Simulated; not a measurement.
## Bands, cutoff and cost in G0W0 for SrTlBr3 (cubic perovskite) (Pm-3m)

Wanted: a G0W0 gap for SrTlBr3 (cubic perovskite) (Pm-3m) that is converged in bands and cutoff, or an estimate of the limit.

Method: G0W0 on PBE, plane waves, PAW.

### 1. Set-up

The structure is cubic, space group Pm-3m (No. 221). Conventional cell: a = 5.858 Å, b = 5.858 Å, c = 5.858 Å, α = 90.00°, β = 90.00°, γ = 90.00°. Nearest to Tl lie 12 Br at 4.14 Å. Sr has 6 Br at 2.93 Å nearest. Nearest to Br lie 2 Sr at 2.93 Å. It derives from SrTlF3. Farther neighbours and most contacts between anions are not listed.

The structure was relaxed with PBE-D3(BJ). The runs that relaxed it are not among those shown. Spin-orbit coupling is left out unless a step names it. The default PAW set here is soft_2. Its files were made with PBE.

### 2. 151 empty bands, screening to 48 eV

Now the one-shot GW correction: screening in the RPA, then the self-energy of the levels asked for.

Contents of input.yaml:

```yaml
crystal:
  lattice:
    - [5.8582312201, 0.0, 0.0]
    - [0.0, 5.8582312201, 0.0]
    - [0.0, 0.0, 5.8582312201]
  atoms:
    - { symbol: Tl, position: [0.0, 0.0, 0.0] }
    - { symbol: Sr, position: [0.5, 0.5, 0.5] }
    - { symbol: Br, position: [0.5, 0.5, 0.0] }
    - { symbol: Br, position: [0.5, 0.0, 0.5] }
    - { symbol: Br, position: [0.0, 0.5, 0.5] }
kpoints:
  mp_grid: { grid: [2, 2, 2] }
hamiltonian:
  xc: pbe
scf:
  occupations: { method: fixed }
gw:
  n_empty_bands: 151
  ecut_chi: 48
  qp_bands: [v2, c2]
  qp_kpoints: band_edges
  screening: { model: contour_deformation }
```

Started as:

```sh
$ dft run input.yaml --threads 4 --pin off --max-ram 17510MiB --backend cpu --events-out ev --progress --plain --runs-dir out
```

Numbers of over 12 decimals in the logs are rounded to 6 here.

What it wrote:

```text
Engine: dft, aarch64-unknown-linux-gnu
Pseudopotentials: kind: paw
Pseudopotential: Tl, paw, valence charge 13, recommended cutoff 420 eV (normal), Tl.paw
Pseudopotential: Sr, paw, valence charge 10, recommended cutoff 420 eV (normal), Sr.paw
Pseudopotential: Br, paw, valence charge 7, recommended cutoff 420 eV (normal), Br.paw
Functional definition: PBE
  parameter kappa = 0.804
  parameter beta = 0.066725
  exchange = pbe_x(kappa = kappa, mu = beta*pi^2/3)
  correlation = pbe_c(beta = beta)
Crystal: 5 atoms, lattice volume = 201.048 Å³
Basis set: ecut = 420 eV, 3887 PW (Γ)
Bands: 27, of which v1, the nominal top of the filled ones, is band 22 counted from 1 (21 counted from 0)
Symmetry: 48 space group operations
Space group: Pm-3m (ITA 221), of the structure as read, at distance tolerance 5.9e-5 Å
k-points: 4 of 8
Non-local potential: Tl, projectors of the file, l = 0: 2, l = 1: 2, l = 2: 2, l = 3: 1
Non-local potential: Sr, projectors of the file, l = 0: 3, l = 1: 2, l = 2: 2
Non-local potential: Br, projectors of the file, l = 0: 2, l = 1: 2, l = 2: 2
PAW form: soft (Blöchl's): semilocal exchange-correlation on the pseudo side does not see the compensation charge
PAW one-centre angular grid: Tl, 590 points (default); XC on 64 Gauss nodes
PAW one-centre angular grid: Sr, 110 points (default); XC on 64 Gauss nodes
PAW one-centre angular grid: Br, 110 points (default); XC on 64 Gauss nodes
Initial density: superposition of atomic densities (neutral atoms: chi_scale 0, normalization atom), corrected by the library's trained network
Initial wavefunctions: pseudopotential atomic-orbital guess
Functional: x = pbe(κ = 0.804, μ = 0.219515), c = pbe(β = 0.066725)
SCF iter   1: F=—  HF=-23345.463331 eV  |F-HF|=—  |Δ(HF+E_count)|=         —  Δρ=1.02e-3  dr2=4.55e-3  ethr=1.77e-3  ⟨swp⟩=4.8  Hψ=490  notcnv=0  defer=8
preconditioner: auto → Resta (q_TF=auto, 2.118 Å⁻¹)  ε∞=3.0  [insulator: Δε(μ)=3.232 eV  Ē_g=11.959 eV  n_scr=26 (ndim 8)  ℏωp=17.0 eV  f_vac=0.041  ε∞_Penn≈3.0]
SCF iter   2: F=—  HF=-23345.463352 eV  |F-HF|=—  |Δ(HF+E_count)|=   2.03e-5  Δρ=4.59e-4  dr2=9.12e-4  ethr=1.03e-5  ⟨swp⟩=3.5  Hψ=256  notcnv=0  defer=10
SCF iter   3: F=—  HF=-23345.463261 eV  |F-HF|=—  |Δ(HF+E_count)|=   9.06e-5  Δρ=1.25e-4  dr2=8.14e-5  ethr=2.07e-6  ⟨swp⟩=2.8  Hψ=162  notcnv=0  defer=9
SCF iter   4: F=—  HF=-23345.463268 eV  |F-HF|=—  |Δ(HF+E_count)|=   6.49e-6  Δρ=2.80e-5  dr2=2.58e-6  ethr=1.85e-7  ⟨swp⟩=2.2  Hψ=166  notcnv=0  defer=8
iter 5 did not close the SCF: its close was put off for the readings that it lacked (scf_convergence_deferred on its scf_iter line)
SCF iter   5: F=-23345.463270 eV  HF=-23345.463270 eV  |F-HF|=1.18e-7  |Δ(HF+E_count)|=   2.37e-6  Δρ=6.28e-6  dr2=8.28e-8  ethr=5.87e-9  ⟨swp⟩=2.0  Hψ=164  notcnv=0  defer=10
SCF iter   6: F=-23345.463270 eV  HF=-23345.463270 eV  |F-HF|=9.85e-9  |Δ(HF+E_count)|=   1.53e-7  Δρ=1.94e-6  dr2=9.06e-9  ethr=1.88e-10  ⟨swp⟩=10.2  Hψ=533  notcnv=0
SCF 1 converged in 6 iterations: F = -23345.463270 eV  dr2 = 9.06e-9
  greatest PAW one-centre occupation: 0.987 electrons in one spin orbital (limit 2), on the Sr atom at site 1 (counted from 0), in its partial waves of l = 0
NSCF: frozen V_eff on 4 k-points
G₀W₀ screening: q 1/4
[... further progress lines ...]
SCF converged after 6 iterations
Free energy (F): -23345.463270 eV
Harris-Foulkes:  -23345.463270 eV  (|F-HF|=9.85e-9)
Internal energy: -23345.463270 eV  (E = F + TS)
E sigma→0 (E₀):  -23345.463270 eV
Fermi energy:    1.823484 eV
--- Per-component energies (eV) ---
  E_band       = -278.434771
  E_kinetic    = 978.616513
  E_local      = -2776.610532  (includes V_loc(G=0)·N_el)
  E_nonlocal   = 731.324298
  E_hartree    = 874.257665
  E_xc         = -1199.088347
  E_vxc        = -616.018120  (∫ρ·V_xc dr)
  E_paw        = -19596.195430  (= ΣΔE_a)
  E_vpaw       = -344.258616  (= ΣTr[D̂ρ^β])
  E_aug_tail   = 0.000032  (compensation charges beyond the density's cutoff)
  E_ewald      = -2357.767469
  E_smearing   = -0.000000  (= −TS)
  E_closure    = 0.000000  (closes the sum)
  Σ components = -23345.463270   (vs F -23345.463270, Δ=0.00e0)
--- Band table (eV) ---
  k-point 0: bands = [... 18 lower, 1.3304, 1.5373, 1.5373, 1.5373, 6.4335, 6.4335, 6.4335, 7.1241, ... 1 higher]
  k-point 1: bands = [... 18 lower, 1.2259, 1.2332, 1.5025, 1.5025, 4.9951, 6.0151, 6.0151, 7.2348, ... 1 higher]
  k-point 2: bands = [... 18 lower, 0.9898, 1.0305, 1.0305, 1.8216, 5.6159, 5.7437, 5.7437, 8.4804, ... 1 higher]
  k-point 3: bands = [... 18 lower, 0.4105, 1.8235, 1.8235, 1.8235, 6.3094, 6.3094, 6.3094, 8.8722, ... 1 higher]
--- G₀W₀: contour deformation, 5 samples at zero and on the imaginary axis and 1 off it, 8 q-points, 151 empty bands' worth ---
  eigenvalues of the whole cell's RPA ε∞ on this k-mesh (on a slab, of 1 + 4πα/V) = 3.3500, 3.3500, 3.3500; static W/v taken at q = 0 is 0.298504
  bands read: the sum over 173 bands ends inside a degenerate multiplet in 3 slots, whose members it reads at an even weight; the widest, k=0: bands 172 to 174 (counted from 1) at 2/3 each
  gw.qp_kpoints: band_edges: 4 of 4 stored k-points solved, in 1 pass; an edge of the gap read off the rows below is read off those points alone
    ik  band        ε_KS         Σx   Σc(E_QP)       V_xc       Z   E_QP_lin       E_QP  E_QP is
     0    21      1.5373   -19.7216     2.8464   -15.8850  0.7713     0.5251     0.5471  root
     0    22      1.5373   -19.7216     2.8464   -15.8850  0.7713     0.5251     0.5471  root
     0    23      6.4335    -6.2493    -3.1765   -10.4481  0.7898     7.4853     7.4559  root
     0    24      6.4335    -6.2493    -3.1765   -10.4481  0.7898     7.4853     7.4559  root
     1    21      1.5025   -19.6363     2.8808   -15.7474  0.7687     0.4707     0.4943  root
     1    22      1.5025   -19.6363     2.8808   -15.7474  0.7687     0.4707     0.4943  root
     1    23      4.9951    -4.8372    -2.9087    -8.4409  0.8175     5.6983     5.6901  root
     1    24      6.0151    -5.7973    -3.0476    -9.7779  0.8007     6.9679     6.9480  root
     2    21      1.0305   -18.3759     2.9104   -14.3759  0.7585    -0.0919    -0.0590  root
     2    22      1.8216   -19.5629     2.8249   -15.7737  0.7680     0.8361     0.8572  root
     2    23      5.6159    -4.8910    -3.0174    -8.7528  0.8091     6.4746     6.4602  root
     2    24      5.7437    -6.2494    -2.9117   -10.0247  0.8045     6.6225     6.6072  root
     3    21      1.8235   -19.5503     2.8162   -15.7725  0.7681     0.8409     0.8618  root
     3    22      1.8235   -19.5503     2.8162   -15.7725  0.7681     0.8409     0.8618  root
     3    23      6.3094    -6.5221    -3.0940   -10.6088  0.7926     7.3278     7.3022  root
     3    24      6.3094    -6.5221    -3.0940   -10.6088  0.7926     7.3278     7.3022  root
```

The job ended after 4.4 s (4 threads of Arm Neoverse V2, shared host; peak memory 0.73 GiB).

In the SCF lines HF is the Harris–Foulkes energy and dr2 the Hartree energy of the density residual, in eV; the loop may stop once dr2 is under the threshold and the program's other checks hold. Hψ counts applications of the Hamiltonian.

This step gave:

* bands summed: 173
* RPA ε∞ on this mesh (eigenvalues): 3.350, 3.350, 3.350
* plane waves in the screening matrix: 147
* q-points in the mesh: 8
* G0W0 gap on the mesh: 4.828 eV
* k of the valence top: -0.5, -0.5, -0.5
* k of the conduction bottom: 0, 0, -0.5
* starting gap on the mesh: 3.172 eV
* Z at the valence top: 0.7681
* Z at the conduction bottom: 0.8175
* least direct G0W0 gap on the computed points: 5.196 eV

The gap on the mesh goes from 3.17 eV to 4.83 eV, a correction of +1.66 eV. Between the two edge states, bare exchange in place of the xc potential would open the gap by 7.38 eV, and correlation takes back 5.72 eV.

### 3. 600 empty bands, screening to 120 eV

Bands and screening cutoff are moved together, since each hides the error of the other.

Changes to input.yaml since step 2:

```diff
@@ -18,4 +18,4 @@
 gw:
-  n_empty_bands: 151
-  ecut_chi: 48
+  n_empty_bands: 600
+  ecut_chi: 120.0
   qp_bands: [v2, c2]
```

What it wrote:

```text
[...]
Crystal: 5 atoms, lattice volume = 201.048 Å³
Basis set: ecut = 420 eV, 3887 PW (Γ)
Bands: 27, of which v1, the nominal top of the filled ones, is band 22 counted from 1 (21 counted from 0)
Symmetry: 48 space group operations
[...]
k-points: 4 of 8
[...]
SCF iter   1: F=—  HF=-23345.463331 eV  |F-HF|=—  |Δ(HF+E_count)|=         —  Δρ=1.02e-3  dr2=4.55e-3  ethr=1.77e-3  ⟨swp⟩=4.8  Hψ=490  notcnv=0  defer=8
[...]
SCF iter   6: F=-23345.463270 eV  HF=-23345.463270 eV  |F-HF|=9.85e-9  |Δ(HF+E_count)|=   1.53e-7  Δρ=1.94e-6  dr2=9.06e-9  ethr=1.88e-10  ⟨swp⟩=10.2  Hψ=533  notcnv=0
SCF 1 converged in 6 iterations: F = -23345.463270 eV  dr2 = 9.06e-9
[...]
NSCF: frozen V_eff on 4 k-points
G₀W₀ screening: q 1/4
[... further progress lines ...]
SCF converged after 6 iterations
Free energy (F): -23345.463270 eV
[...]
Internal energy: -23345.463270 eV  (E = F + TS)
E sigma→0 (E₀):  -23345.463270 eV
Fermi energy:    1.823484 eV
[...]
--- Band table (eV) ---
  k-point 0: bands = [... 18 lower, 1.3304, 1.5373, 1.5373, 1.5373, 6.4335, 6.4335, 6.4335, 7.1241, ... 1 higher]
  k-point 1: bands = [... 18 lower, 1.2259, 1.2332, 1.5025, 1.5025, 4.9951, 6.0151, 6.0151, 7.2348, ... 1 higher]
  k-point 2: bands = [... 18 lower, 0.9898, 1.0305, 1.0305, 1.8216, 5.6159, 5.7437, 5.7437, 8.4804, ... 1 higher]
  k-point 3: bands = [... 18 lower, 0.4105, 1.8235, 1.8235, 1.8235, 6.3094, 6.3094, 6.3094, 8.8722, ... 1 higher]
[...]
0    21      1.5373   -19.7216     2.4211   -15.8850  0.7640     0.0724     0.1218  root
     0    22      1.5373   -19.7216     2.4211   -15.8850  0.7640     0.0724     0.1218  root
     0    23      6.4335    -6.2493    -3.4664   -10.4481  0.7876     7.1801     7.1659  root
     0    24      6.4335    -6.2493    -3.4664   -10.4481  0.7876     7.1801     7.1659  root
     1    21      1.5025   -19.6363     2.4660   -15.7474  0.7611     0.0278     0.0796  root
     1    22      1.5025   -19.6363     2.4660   -15.7474  0.7611     0.0278     0.0796  root
     1    23      4.9951    -4.8372    -3.1034    -8.4409  0.8163     5.4995     5.4954  root
     1    24      6.0151    -5.7973    -3.3132    -9.7779  0.7988     6.6921     6.6825  root
[...]
3    21      1.8235   -19.5503     2.3979   -15.7725  0.7598     0.3961     0.4436  root
     3    22      1.8235   -19.5503     2.3979   -15.7725  0.7598     0.3961     0.4436  root
     3    23      6.3094    -6.5221    -3.3910   -10.6088  0.7902     7.0169     7.0051  root
     3    24      6.3094    -6.5221    -3.3910   -10.6088  0.7902     7.0169     7.0051  root
```

Elapsed: 43 s, on 4 threads; peak memory 2.9 GiB; 2.8 min of CPU time.

Numbers from this step:

- bands summed: 622
- RPA ε∞ on this mesh (eigenvalues): 3.330, 3.330, 3.330
- plane waves in the screening matrix: 619
- q-points in the mesh: 8
- G0W0 gap on the mesh: 5.052 eV
- k of the valence top: -0.5, -0.5, -0.5
- k of the conduction bottom: 0, 0, -0.5
- starting gap on the mesh: 3.172 eV
- Z at the valence top: 0.7598
- Z at the conduction bottom: 0.8163
- least direct G0W0 gap on the computed points: 5.416 eV

Against the run with 2×2×2 mesh, 151 empty bands, screening to 48 eV, the gap moves by +0.22 eV.

### 4. The runs together

Times are wall times on 4 threads of Arm Neoverse V2, shared host, good to a factor of about two.

```tsv
mesh	files	frequency	bands summed	cutoff (eV)	start (eV)	G0W0 (eV)	time	host memory (GiB)
2×2×2	default PAW	contour deformation	173	48	3.172	4.828	4.4 s	0.73
2×2×2	default PAW	contour deformation	622	120	3.172	5.052	43 s	2.9
```

The parts of the quasiparticle energy at the two band edges (eV; QP = start + Σx + Σc − Vxc):

```tsv
run	edge	start	Σx	Σc	Vxc	Z	QP
173 bands	valence top	1.82	-19.55	2.82	-15.77	0.77	0.86
173 bands	conduction bottom	5.00	-4.84	-2.91	-8.44	0.82	5.69
622 bands	valence top	1.82	-19.55	2.40	-15.77	0.76	0.44
622 bands	conduction bottom	5.00	-4.84	-3.10	-8.44	0.82	5.50
```

### 5. Results

```
173 bands, 48 eV                    : 4.828 eV
622 bands, 120 eV                   : 5.052 eV
estimated limit in bands and cutoff : 5.14 eV
mesh and start                      : 2×2×2, PBE
```

**Reading.** A line in one over the bands through the two rungs gives 5.14 eV, +0.09 eV from the top rung; with two points alone it is an unchecked estimate. The rungs stand 0.31 eV (173 bands) and 0.09 eV (622 bands) from it. From 173 to 622 bands the gap moves by +0.22 eV while the time grows 9.8-fold. Σc changes by −0.42 eV at the valence top and −0.19 eV at the conduction bottom, so the valence edge carries most of the change. The 2×2×2 mesh is coarse for this cell (its supercell is 12 Å along the shortest edge). The RPA ε∞ on it, from the PBE start, is 3.33; such meshes misread the long-range screening, most where the gap is narrow. Where an edge is built on 6p states of lead, bismuth or thallium, scalar-relativistic gaps usually stand too wide, by a few tenths to over one eV. This is the ideal cubic cell; many perovskites, halides above all, are cubic only on average, and local tilts or off-centring can widen the gap. The many-body steps are scalar-relativistic: spin-orbit coupling is not in them.

[Paths, hosts, dates, memory and timing lines, banners, echoed tables and standing remarks are left out of the program output.]

[Logs are printed without paths, hosts, clocks, repeated set-up lines and the standing remarks that a program may print on its own settings, such as how far it seeks lower states.]

[Runs of the session that timed out or met a known fault of the program may be left out.]

[Cells called generated may have been cut or substituted from an entry of the Crystallography Open Database or the Materials Project.]

[Hosts, paths, dates, database ids (printed as entryN), source tags and the programs' standing remarks are cut or masked in the printed files.]
